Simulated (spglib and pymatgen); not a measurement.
Simulated powder pattern, Co Kα, λ = 1.79026 Å (kinematic, ideal powder, no thermal factors, no anomalous dispersion; the 14 strongest lines at most, above 1 %, up to 2θ = 90°):

```csv
2θ (°),I/Imax (%)
33.75,13
38.44,27
41.89,100
43.00,61
43.30,26
47.48,13
51.12,14
53.14,41
53.27,15
54.84,14
57.78,28
65.15,19
70.88,12
82.35,21
```

### Question
To which candidate does the pattern belong?
(A) Lu5Zr3(Ni4As3)4, P-62m (No. 189), a = b = 12.7306 Å, c = 3.8830 Å, α = β = 90.00°, γ = 120.00°
(B) Nd5Zr3(Ni4As3)4, P-62m (No. 189), a = b = 12.8374 Å, c = 4.0023 Å, α = β = 90.00°, γ = 120.00°
(C) Y5Zr3(Ni4As3)4, P-62m (No. 189), a = b = 12.8368 Å, c = 3.9394 Å, α = β = 90.00°, γ = 120.00°
(D) Dy5Zr3(Ni4As3)4, P-62m (No. 189), a = b = 12.7151 Å, c = 3.9041 Å, α = β = 90.00°, γ = 120.00°

### Answer
B, Nd5Zr3(Ni4As3)4, P-62m (No. 189), a = b = 12.8374 Å, c = 4.0023 Å, α = β = 90.00°, γ = 120.00°

Other candidates: Lu5Zr3(Ni4As3)4, DFT-relaxed, Materials Project mp-1196994; Dy5Zr3(Ni4As3)4, DFT-relaxed, Materials Project mp-1198172; Y5Zr3(Ni4As3)4, DFT-relaxed, Materials Project mp-1203300.

The structure is the DFT-relaxed one (GGA, GGA+U or r2SCAN) of Materials Project entry mp-1202368. By spglib and pymatgen, symprec 0.01 Å.
